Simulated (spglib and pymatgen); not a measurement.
```cif
data_F4Na2O4V2
_chemical_formula_sum 'Na2 V2 O4 F4'
_space_group_name_H-M_alt 'P21'
_space_group_IT_number 4
_space_group_name_Hall 'P 2yb'
_cell_length_a 6.56286
_cell_length_b 3.57552
_cell_length_c 7.32159
_cell_angle_alpha 90.000
_cell_angle_beta 110.046
_cell_angle_gamma 90.000
loop_
_atom_site_label
_atom_site_type_symbol
_atom_site_symmetry_multiplicity
_atom_site_Wyckoff_symbol
_atom_site_fract_x
_atom_site_fract_y
_atom_site_fract_z
_atom_site_occupancy
Na1 Na 2 a 0.63522 0.22635 0.21505 1
V1 V 2 a 0.13856 0.75619 0.21477 1
O1 O 2 a 0.28521 0.76289 0.44330 1
O2 O 2 a 0.09484 0.23936 0.14012 1
F1 F 2 a 0.37899 0.72829 0.11741 1
F2 F 2 a 0.13656 0.22782 0.75669 1
```

Problem. How many optical modes are there at Γ, of which symmetry, and which show in IR and Raman spectra?

Solution. Point group 2, 12 atoms in the primitive cell, 36 modes. Γ = 18A + 18B. Acoustic: A + 2B. IR active: 17A + 16B. Raman active: 17A + 16B. Silent: none. (Labels as in phonopy's character tables, standard setting.)

Coordinates from mp-18953 of the Materials Project (computed, not measured). (spglib and pymatgen; tolerance 0.01 Å.)
